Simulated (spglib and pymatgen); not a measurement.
Space group I4₁md (No. 109); a = 4.375 Å, b = 4.375 Å, c = 14.235 Å, α = 90.00°, β = 90.00°, γ = 90.00°

| atom | site | symmetry | x | y | z |
|---|---|---|---|---|---|
| La | 4a | 2mm. | 0.0000 | 0.0000 | 0.2443 |
| Ge | 4a | 2mm. | 0.0000 | 0.0000 | 0.6655 |
| Ir | 4a | 2mm. | 0.0000 | 0.0000 | 0.8382 |

### Question
Generate every atomic position in the conventional cell.

### Answer
12 atoms, in fractional coordinates:

```csv
atom,x,y,z
La,0.0000,0.0000,0.2443
La,0.0000,0.5000,0.4943
La,0.5000,0.0000,0.9943
La,0.5000,0.5000,0.7443
Ge,0.0000,0.0000,0.6655
Ge,0.0000,0.5000,0.9155
Ge,0.5000,0.0000,0.4155
Ge,0.5000,0.5000,0.1655
Ir,0.0000,0.0000,0.8382
Ir,0.0000,0.5000,0.0882
Ir,0.5000,0.0000,0.5882
Ir,0.5000,0.5000,0.3382
```

Structure: Materials Project mp-1077512, relaxed with DFT. Worked out with spglib and pymatgen to 0.01 Å.
